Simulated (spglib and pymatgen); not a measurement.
Space group Pnma (No. 62); a = 8.390 Å, b = 4.085 Å, c = 10.011 Å, α = β = γ = 90.00°

```
atom  site  symmetry       x       y       z
----  ----  --------  ------  ------  ------
Bi      4c       .m.  0.1280  0.7500  0.1326
S       4c       .m.  0.1653  0.2500  0.9524
Br      4c       .m.  0.4874  0.2500  0.1789
```

Problem. Compute the powder pattern for neutron radiation (λ = 1.5401 Å).

Solution. Simulated powder pattern, neutron, λ = 1.5401 Å (kinematic, ideal powder, no thermal factors, coherent scattering alone; the 30 strongest lines at most, above 1 %, up to 2θ = 90°):

| 2θ (°) | d (Å) | I/Imax (%) | hkl |
|---|---|---|---|
| 20.64 | 4.299 | 19 | (102) |
| 22.96 | 3.869 | 12 | (201) |
| 27.72 | 3.215 | 12 | (202) |
| 30.14 | 2.961 | 100 | (112) |
| 30.51 | 2.927 | 17 | (210) |
| 31.82 | 2.809 | 28 | (211) |
| 33.23 | 2.693 | 28 | (301) |
| 34.67 | 2.584 | 21 | (013) |
| 36.33 | 2.470 | 17 | (113) |
| 36.77 | 2.441 | 11 | (302) |
| 42.11 | 2.143 | 18 | (303) |
| 43.72 | 2.068 | 14 | (114) |
| 44.29 | 2.043 | 29 | (020) |
| 47.76 | 1.902 | 27 | (214) |
| 49.65 | 1.834 | 45 | (411) |
| 50.45 | 1.807 | 11 | (205) |
| 53.99 | 1.697 | 15 | (314) |
| 56.48 | 1.628 | 22 | (321) |
| 61.82 | 1.499 | 13 | (503) |
| 62.77 | 1.479 | 19 | (323) |
| 66.23 | 1.410 | 13 | (125) |
| 66.35 | 1.407 | 16 | (513) |
| 68.68 | 1.365 | 16 | (415) |
| 69.36 | 1.353 | 14 | (225) |
| 72.76 | 1.298 | 23 | (132) |
| 79.16 | 1.209 | 18 | (523) |
| 84.04 | 1.150 | 12 | (234) |
| 85.31 | 1.136 | 12 | (516) |
| 85.47 | 1.135 | 21 | (431) |
| 86.79 | 1.121 | 19 | (712) |

Coordinates from mp-23324 of the Materials Project (computed, not measured). (spglib and pymatgen; tolerance 0.01 Å.)
